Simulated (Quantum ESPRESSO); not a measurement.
Quadrupole interaction in Sr2NCl

```
Sr2ClN
1.0
    1.94430     1.12254     6.96590
   -1.94430     1.12254     6.96590
    0.00000    -2.24508     6.96590
N Cl Sr
1 1 2
Direct
  0.50000   0.50000   0.50000
  0.00000   0.00000   0.00000
  0.23050   0.23050   0.23050
  0.76950   0.76950   0.76950
```
The cell was made here from an entry of the Crystallography Open Database (unchecked): atoms relaxed with PBE in the measured cell (PBE without dispersion, pw.x of a modified build of Quantum ESPRESSO, symmetry kept).  Stability against distortions was not tested.

Convention: |Vzz| is the largest principal value, η_Q = (Vxx − Vyy)/Vzz, |C_Q| = |eQVzz/h|. Cores are frozen. Against all-electron runs on small test molecules, this scheme's |Vzz| missed by under 1 % on N, −3 to −9 % on Cl. Sr had no test against all-electron runs.

Quadrupole moments taken as inputs (sizes, barn, from the tables of PySCF and pymatgen): ¹⁴N 0.0204, ³⁵Cl 0.0817, ⁸⁷Sr 0.305.

### Question
What do the calculations give at each independent site (field gradients by PBE PAW (JTH datasets; density from pw.x of Quantum ESPRESSO, gradients reconstructed from it by a script), 25 Ha, k-mesh 7×7×7 through Γ)?

### Answer
| site | site symmetry | Vzz (10²¹ V/m²) | η_Q | ∣C_Q∣ (MHz) |
|---|---|---|---|---|
| N (atom 1) | -3m | 0.92 | 0.00 | 0.46 (¹⁴N) |
| Cl (atom 2) | -3m | 1.63 | 0.00 | 3.22 (³⁵Cl) |
| Sr (atoms 3, 4) | 3m | 3.04 | 0.00 | 22.4 (⁸⁷Sr) |
